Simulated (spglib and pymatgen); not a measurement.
Consider the following.

```
CELL_PARAMETERS angstrom
      0.00000     5.99335     5.99335
      5.99335     0.00000     5.99335
      5.99335     5.99335     0.00000
ATOMIC_POSITIONS crystal
  Rb 0.25000 0.25000 0.25000
  Rb 0.75000 0.75000 0.75000
  Bi 0.75969 0.24031 0.24031
  Bi 0.24031 0.75969 0.75969
  Bi 0.24031 0.75969 0.24031
  Bi 0.75969 0.24031 0.75969
  Bi 0.24031 0.24031 0.75969
  Bi 0.75969 0.75969 0.24031
  F  0.82984 0.50000 0.50000
  F  0.17016 0.50000 0.50000
  F  0.82984 0.50000 0.17016
  F  0.17016 0.50000 0.82984
  F  0.50000 0.82984 0.17016
  F  0.50000 0.17016 0.82984
  F  0.50000 0.82984 0.50000
  F  0.50000 0.17016 0.50000
  F  0.17016 0.82984 0.50000
  F  0.82984 0.17016 0.50000
  F  0.50000 0.50000 0.82984
  F  0.50000 0.50000 0.17016
  F  0.11330 0.11330 0.11330
  F  0.88670 0.88670 0.88670
  F  0.33990 0.88670 0.88670
  F  0.66010 0.11330 0.11330
  F  0.11330 0.11330 0.66010
  F  0.88670 0.88670 0.33990
  F  0.88670 0.33990 0.88670
  F  0.11330 0.66010 0.11330
```

Problem. Determine the space group and list the independent atoms.

Solution. Cubic, point group m-3m, Pearson symbol cF112; the primitive cell holds 28 atoms. Sites, in one of the equivalent choices of origin:

Space group Fm-3m (No. 225); a = b = c = 11.987 Å, α = β = γ = 90.00°

```csv
atom,site,symmetry,x,y,z
Rb,8c,-43m,0.2500,0.2500,0.2500
Bi,24e,4m.m,0.0000,0.0000,0.2403
F,48i,m.m2,0.1649,0.1649,0.5000
F,32f,.3m,0.1133,0.1133,0.1133
```

The structure is the DFT-relaxed one (GGA, GGA+U or r2SCAN) of Materials Project entry mp-1209295. (spglib and pymatgen; tolerance 0.01 Å.)
